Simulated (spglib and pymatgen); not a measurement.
FePO4 in P3₁21

Space group P3₁21 (No. 152); a = 5.0492 Å, b = 5.0492 Å, c = 11.2724 Å, α = 90.00°, β = 90.00°, γ = 120.00°

```
atom  site  symmetry       x       y       z
----  ----  --------  ------  ------  ------
Fe      3a       .2.  0.5421  0.5421  0.0000
P       3b       .2.  0.5431  0.5431  0.5000
O       6c         1  0.2632  0.4113  0.1254
O       6c         1  0.0993  0.6829  0.2705
```

In the conventional cell, repeated periodically, the P atom at (0.5431, 0.5431, 0.5000) of the first cell is removed; no atom relaxes.

Problem. What space group results, and how do the sites split?

Solution. Monoclinic, point group 2 (order 2, from 6), Pearson symbol mS34. Geometry alone; nothing is said of energy. Sites in one of the equivalent settings:

Space group C2 (No. 5); a = 8.7455 Å, b = 5.0492 Å, c = 11.2724 Å, α = β = γ = 90.00°

```tsv
atom	site	symmetry	x	y	z
Fe	2a	2	0.0000	0.5421	0.0000
Fe	4c	1	0.2289	0.2289	0.3333
P	4c	1	0.2285	0.2285	0.8333
O	4c	1	0.0740	0.3373	0.8746
O	4c	1	0.3684	0.2204	0.4587
O	4c	1	0.2944	0.4424	0.2079
O	4c	1	0.0496	0.3668	0.3962
O	4c	1	0.2082	0.8911	0.2705
O	4c	1	0.1586	0.7422	0.0629
```

The structure is the DFT-relaxed one (GGA, GGA+U or r2SCAN) of Materials Project entry mp-19109. By spglib and pymatgen, symprec 0.01 Å.
